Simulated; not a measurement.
DFT, PBE, plane waves, the program's default PAW files: CsPbCl3, atoms displaced (from the phase in space group 38, mp-675524) (Cl6Cs2Pb2), 10 atoms. Basis and mesh were picked for this test and aren't claimed converged.

```json
{
  "cell": "5.76, 7.87, 7.87 Å; 89.9, 90, 90°",
  "distance_to_the_nearest_atom": "2.79 to 3.55 Å",
  "task": "single point",
  "k mesh": "4×4×4",
  "hamiltonian.xc": "pbe",
  "kind_of_files": "paw",
  "scf.occupations.method": "fermi_dirac",
  "scf.occupations.width": "0.05 eV",
  "output.forces": "true",
  "binding of workers (--pin)": "off",
  "k-point pools (--kpoint-pools)": "1",
  "memory maximum (--max-ram)": "8GiB",
  "accuracy": "medium (default)",
  "basis.precision": "auto (default)",
  "basis.xc_grid": "2 (default)",
  "scf.eigensolver.kind": "auto (default)",
  "scf.mixing.algorithm": "auto (default)",
  "scf.mixing.preconditioner": "auto (default)",
  "scf.convergence.dr2_threshold": "3.56751e-07 (default)",
  "scf.lower_state_search": "light (default)",
  "k-points after symmetry": "36",
  "bands_at_the_start": "54",
  "electrons": "88",
  "plane waves at Γ": "6987",
  "cutoff (eV)": "420",
  "FFT grid": "40×54×54",
  "symmetry_operations": "1"
}
```

One run each. The counts of a restarted run leave out the earlier run.

All on 4 threads. Base settings, kept where nothing else is said: earlier_run = none (default) (scf.initial_density.chi_scale, scf.initial_density.normalization, checkpoint.read, checkpoint.density_extrapolation, kpoints.initial_grid not set). The settings tried:
- the base settings
- checkpoint.read = first.ck, earlier_run = first_atom_moved_ang=0 orbitals_saved=false hamiltonian.xc=lda
- kpoints.initial_grid = auto
- checkpoint.read = first.ck, earlier_run = first_atom_moved_ang=0.1 orbitals_saved=false, checkpoint.density_extrapolation = follow_atoms
- checkpoint.read = first.ck, earlier_run = first_atom_moved_ang=0.1 orbitals_saved=false
- checkpoint.read = first.ck, earlier_run = first_atom_moved_ang=0 orbitals_saved=true scf.convergence.dr2_threshold=0.001
- checkpoint.read = first.ck, earlier_run = first_atom_moved_ang=0 orbitals_saved=false kpoints.mp_grid.grid=2×2×2
- checkpoint.read = first.ck, earlier_run = first_atom_moved_ang=0.03 orbitals_saved=false
- checkpoint.read = first.ck, earlier_run = first_atom_moved_ang=0 orbitals_saved=false scf.convergence.dr2_threshold=0.001
- checkpoint.read = first.ck, earlier_run = first_atom_moved_ang=0.3 orbitals_saved=false
- checkpoint.read = first.ck, earlier_run = first_atom_moved_ang=0.1 orbitals_saved=false, checkpoint.density_extrapolation = none
- checkpoint.read = first.ck, earlier_run = first_atom_moved_ang=0.03 orbitals_saved=true, checkpoint.density_extrapolation = none
- scf.initial_density.chi_scale = 0, scf.initial_density.normalization = cell
- scf.initial_density.chi_scale = 0.1

Task: Which settings need the fewest SCF iterations (all cycles of the run, searches included), which the most, and do any fail to converge?

Result: Fewest SCF iterations (all cycles of the run, searches included), with those close behind: checkpoint.read = first.ck, earlier_run = first_atom_moved_ang=0 orbitals_saved=true scf.convergence.dr2_threshold=0.001 (2); checkpoint.read = first.ck, earlier_run = first_atom_moved_ang=0 orbitals_saved=false scf.convergence.dr2_threshold=0.001 (3); checkpoint.read = first.ck, earlier_run = first_atom_moved_ang=0.03 orbitals_saved=false (5). Most among those that reach the base run's result: kpoints.initial_grid = auto (13). All converged.

| setting | SCF iterations (all cycles of the run, searches included) | applications of H to a band | end |
|---|---|---|---|
| checkpoint.read = first.ck, earlier_run = first_atom_moved_ang=0 orbitals_saved=true scf.convergence.dr2_threshold=0.001 | 2 | 15241 | converged |
| checkpoint.read = first.ck, earlier_run = first_atom_moved_ang=0 orbitals_saved=false scf.convergence.dr2_threshold=0.001 | 3 | 32091 | converged |
| checkpoint.read = first.ck, earlier_run = first_atom_moved_ang=0.03 orbitals_saved=false | 5 | 31917 | converged |
| the base settings | 6 | 31171 | converged |
| checkpoint.read = first.ck, earlier_run = first_atom_moved_ang=0.1 orbitals_saved=false | 6 | 34112 | converged |
| checkpoint.read = first.ck, earlier_run = first_atom_moved_ang=0.1 orbitals_saved=false, checkpoint.density_extrapolation = follow_atoms | 6 | 34112 | converged |
| checkpoint.read = first.ck, earlier_run = first_atom_moved_ang=0 orbitals_saved=false kpoints.mp_grid.grid=2×2×2 | 6 | 34233 | converged |
| checkpoint.read = first.ck, earlier_run = first_atom_moved_ang=0.3 orbitals_saved=false | 7 | 36422 | converged |
| checkpoint.read = first.ck, earlier_run = first_atom_moved_ang=0.03 orbitals_saved=true, checkpoint.density_extrapolation = none | 7 | 33509 | converged |
| checkpoint.read = first.ck, earlier_run = first_atom_moved_ang=0 orbitals_saved=false hamiltonian.xc=lda | 7 | 35885 | converged |
| scf.initial_density.chi_scale = 0.1 | 8 | 41940 | converged |
| scf.initial_density.chi_scale = 0, scf.initial_density.normalization = cell | 8 | 37603 | converged |
| checkpoint.read = first.ck, earlier_run = first_atom_moved_ang=0.1 orbitals_saved=false, checkpoint.density_extrapolation = none | 9 | 40732 | converged |
| kpoints.initial_grid = auto | 13 | 40861 | converged |

Keys are those of the program.
